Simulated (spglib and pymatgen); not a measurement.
## LaTe$_{2}$ structure problem

```
LaTe2
1.0
    9.23857     0.00000     0.00000
    0.00000     4.57053     0.00000
    0.00000     0.00000     9.23916
La Te
4 8
Direct
  0.75000   0.97514   0.27387
  0.25000   0.02486   0.27387
  0.00000   0.50000   0.72681
  0.50000   0.50000   0.72681
  0.00000   0.00000   0.99851
  0.50000   0.00000   0.99851
  0.75000   0.43934   0.00023
  0.25000   0.56066   0.00023
  0.75000   0.99501   0.63323
  0.25000   0.00499   0.63323
  0.00000   0.50000   0.36687
  0.50000   0.50000   0.36687
```

**Question.** Give the reciprocal lattice vectors (with 2π) and the volume of the Brillouin zone.

**Answer.** rows in 1/Å:
```
0.6801  0.0000  0.0000
0.0000  1.3747  0.0000
0.0000  0.0000  0.6801
```

Zone volume 0.6358 Å⁻³.

**Question.** How many irreducible k-points remain of a Γ-centred 4×8×4 mesh, with time reversal?

**Answer.** 45 of 128.

Coordinates from mp-1205384 of the Materials Project (computed, not measured). Worked out with spglib and pymatgen to 0.01 Å.
